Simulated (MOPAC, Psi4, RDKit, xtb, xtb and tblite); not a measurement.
Two geometries of C10H12, SMILES c1c(/C=C\CC)cccc1, singlet, relaxed at GFN2-xTB with one dihedral held; other torsions can differ between them too.

Structure A

```
22

C     -3.0688     0.2128    -0.6267
C     -2.0152     0.2900     0.4781
C     -1.4925    -1.0713     0.8135
C     -0.2364    -1.4591     0.6588
C      0.8481    -0.5947     0.1477
C      1.6128     0.1702     1.0214
C      2.6337     0.9716     0.5425
C      2.9032     1.0177    -0.8148
C      2.1469     0.2585    -1.6916
C      1.1262    -0.5436    -1.2135
H     -2.6330    -0.1998    -1.5338
H     -3.4592     1.2028    -0.8503
H     -3.8964    -0.4246    -0.3222
H     -1.1941     0.9348     0.1601
H     -2.4690     0.7285     1.3718
H     -2.2296    -1.7696     1.1895
H      0.0594    -2.4693     0.9166
H      1.3991     0.1357     2.0803
H      3.2204     1.5629     1.2307
H      3.7002     1.6438    -1.1884
H      2.3524     0.2921    -2.7519
H      0.5340    -1.1353    -1.8972
```

Structure B

```
22

C     -3.5193    -0.5964    -1.3491
C     -2.0123    -0.3531    -1.3415
C     -1.2737    -1.5298    -0.7855
C     -0.0913    -1.5602    -0.1696
C      0.8858    -0.4999     0.0467
C      1.8910    -0.7220     0.9935
C      2.8645     0.2239     1.2435
C      2.8749     1.4136     0.5337
C      1.9110     1.6341    -0.4347
C      0.9311     0.6898    -0.6815
H     -3.7662    -1.4606    -1.9623
H     -4.0425     0.2689    -1.7500
H     -3.8793    -0.7771    -0.3385
H     -1.6814    -0.1659    -2.3692
H     -1.7930     0.5386    -0.7500
H     -1.8166    -2.4644    -0.8624
H      0.2305    -2.5191     0.2220
H      1.8923    -1.6483     1.5514
H      3.6235     0.0315     1.9883
H      3.6361     2.1557     0.7246
H      1.9258     2.5487    -1.0104
H      0.2211     0.8704    -1.4705
```

**Question.** Which is lower in energy at the level B3LYP-D3(BJ)/def2-SVP // GFN2-xTB (Psi4), and by how much?

**Answer.** B is lower, by 2.06 kcal/mol (dihedral C3–C4–C5–C6: 90° in A, 165° in B).

E(B) − E(A) in kcal/mol at the other levels, on the same two geometries: GFN2-xTB (xtb and tblite) -0.43; MMFF94 // GFN2-xTB (RDKit) 3.05; B3LYP/def2-SVP // GFN2-xTB (Psi4) -2.38; PBE/def2-SVP // GFN2-xTB (Psi4) -2.77; PBE-D3(BJ)/def2-SVP // GFN2-xTB (Psi4) -2.53; UFF // GFN2-xTB (RDKit) 1.48; PM3, restricted, heats of formation // GFN2-xTB (MOPAC) 1.08; PM7, restricted, heats of formation // GFN2-xTB (MOPAC) 2.28; GFN1-xTB // GFN2-xTB (xtb) -0.25.
